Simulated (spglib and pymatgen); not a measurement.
AlPt3: tetragonal, a = 5.5288 Å, b = 5.5288 Å, c = 7.9064 Å, α = 90.00°, β = 90.00°, γ = 90.00°.

**Question.** Compute d for (-1 0 3) and (-1 1 3) and their interplanar angle.

**Answer.** d(-1 0 3) = 2.379 Å, d(-1 1 3) = 2.185 Å, angle between normals 23.3°; both lie in the zone [-3 0 -1].

**Question.** Compute d for (-2 3 0) and (203) and their interplanar angle.

**Answer.** d(-2 3 0) = 1.533 Å, d(203) = 1.908 Å, angle between normals 112.5°; both lie in the zone [3 2 -2].

**Question.** Compute d for (213) and (2 1 -1) and their interplanar angle.

**Answer.** d(213) = 1.803 Å, d(2 1 -1) = 2.360 Å, angle between normals 60.5°; both lie in the zone [-1 2 0].

Coordinates from mp-1080448 of the Materials Project (computed, not measured). By spglib and pymatgen, symprec 0.01 Å.
